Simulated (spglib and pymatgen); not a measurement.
# K3HPdS2(ClO3)2 in Cmc2₁

Space group Cmc2₁ (No. 36); a = 15.316 Å, b = 10.624 Å, c = 7.144 Å, α = 90.00°, β = 90.00°, γ = 90.00°

| atom | site | symmetry | x | y | z |
|---|---|---|---|---|---|
| K | 8b | 1 | 0.2774 | 0.1411 | 0.0953 |
| K | 4a | m.. | 0.0000 | 0.1211 | 0.7732 |
| H | 4a | m.. | 0.0000 | 0.4888 | 0.0218 |
| Pd | 4a | m.. | 0.0000 | 0.2480 | 0.2500 |
| S | 8b | 1 | 0.1091 | 0.3519 | 0.0919 |
| Cl | 8b | 1 | 0.1110 | 0.1200 | 0.3992 |
| O | 8b | 1 | 0.1897 | 0.3730 | 0.2025 |
| O | 8b | 1 | 0.3716 | 0.2258 | 0.4228 |
| O | 8b | 1 | 0.0785 | 0.4838 | 0.0280 |

Decompose the zone-centre vibrations into irreducible representations and say which are IR or Raman active.

Point group mm2, 30 atoms in the primitive cell, 90 modes. Γ = 24A1 + 21A2 + 21B1 + 24B2. Acoustic: A1 + B1 + B2. IR active: 23A1 + 20B1 + 23B2. Raman active: 23A1 + 21A2 + 20B1 + 23B2. Silent: none. (Labels as in phonopy's character tables, standard setting.)…

Which tensor components does the point group allow?


| Quantity | Value |
|---|---|
| Point group | mm2 |
| Centre of inversion | no |
| Chiral (Sohncke) group | no |
| Spontaneous polarisation | allowed, components z |
| Dielectric tensor | 3 independent; non-zero ε11, ε22, ε33 |
| Piezoelectric tensor | 5 independent; non-zero d15, d24, d31, d32, d33 |
| Elastic tensor | 9 independent; non-zero C11, C12, C13, C22, C23, C33, C44, C55, C66 |

(Cartesian frame: a along x, b in the xy plane; Voigt indices.)

Structure: Materials Project mp-697127, relaxed with DFT. Worked out with spglib and pymatgen to 0.01 Å.
